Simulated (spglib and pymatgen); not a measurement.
Simulated powder pattern, Cu Kα1, λ = 1.54056 Å (kinematic, ideal powder, no thermal factors, no anomalous dispersion; the 14 strongest lines at most, above 1 %, up to 2θ = 90°):

```tsv
2θ (°)	I/Imax (%)
15.60	14
15.62	28
25.47	19
27.81	34
28.37	57
31.05	100
31.08	21
32.69	35
33.65	37
34.41	21
34.96	48
37.60	22
38.14	14
47.09	20
```

Q: Pick the candidate that matches the pattern.
(A) AlP, F-43m (No. 216), a = b = c = 5.4730 Å, α = β = γ = 90.00°
(B) KP, P2₁2₁2₁ (No. 19), a = 6.0281 Å, b = 6.5411 Å, c = 11.3536 Å, α = β = γ = 90.00°
(C) KCl, Fm-3m (No. 225), a = b = c = 6.2837 Å, α = β = γ = 90.00°
(D) NbP, I4₁md (No. 109), a = b = 3.3498 Å, c = 11.4802 Å, α = β = γ = 90.00°

A: B, KP, P2₁2₁2₁ (No. 19), a = 6.0281 Å, b = 6.5411 Å, c = 11.3536 Å, α = β = γ = 90.00°

Other candidates: AlP, DFT-relaxed, Materials Project mp-1550; KCl, DFT-relaxed, Materials Project mp-23193; NbP, DFT-relaxed, Materials Project mp-9339.

Coordinates from mp-7441 of the Materials Project (computed, not measured). Analysis: spglib and pymatgen, 0.01 Å.
